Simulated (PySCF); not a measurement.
Gas-phase reaction: 4 AlCH3 = 4 Al + H2 + 2 C2H5

Computed with PySCF and rigid-rotor harmonic-oscillator thermochemistry at 1 bar. S°(298 K) at PBE0/def2-TZVP differs from the NASA 1993 table for C2H5 (+9 J/mol/K); whether the harmonic model or the table's entry is off was not settled. † marks an energy on the PBE0/def2-TZVP geometry and frequencies; other levels use their own. CCSD(T) freezes the core. 6-31G* has spherical d functions here. Open shells (unrestricted): Al (multiplicity 2, electronic degeneracy 6), C2H5 (multiplicity 2); the rest are closed-shell singlets. Spin-orbit splitting is ignored; it lowers the true energy and changes the entropy of Al. B3LYP is the form with VWN-RPA correlation. AlCH3: computed as isolated molecules; such fragments, hydroxides, amides, oligomers or adducts are transient or little studied in the gas. CCSD(T) isn't extrapolated to the basis-set limit; its ΔH°(298 K) is 794.1 kJ in def2-SVP and 829.5 kJ in def2-TZVPP. The harmonic model lacks anharmonicity and excited electronic states, which grow with temperature; levels with a mode under 35 cm⁻¹ are left out. Internal rotation in C2H5 is treated as a harmonic vibration of one conformer, which makes the entropy rough.

| level | ΔE electronic, kJ | ΔH°(298 K), kJ | ΔS°(298 K), J/K | ΔG°(600 K), kJ |
|---|---|---|---|---|
| B3LYP/6-31G* | 767 | 765 | 343 | 557 |
| CCSD(T)/def2-TZVPP† | 830 | 829 | 342 | 623 |
| HF/6-31G* | 514 | 511 | 344 | 302 |
| HF/def2-TZVP† | 524 | 524 | 342 | 317 |
| PBE/def2-SVP | 822 | 821 | 338 | 616 |
| PBE0/def2-SVP† | 804 | 804 | 342 | 597 |
| r2SCAN/def2-TZVP† | 787 | 786 | 342 | 579 |
| ωB97X-V/def2-TZVP† | 850 | 849 | 342 | 643 |
ΔH° is lowest at HF/6-31G* and highest at ωB97X-V/def2-TZVP†. No reference value is set beside these.
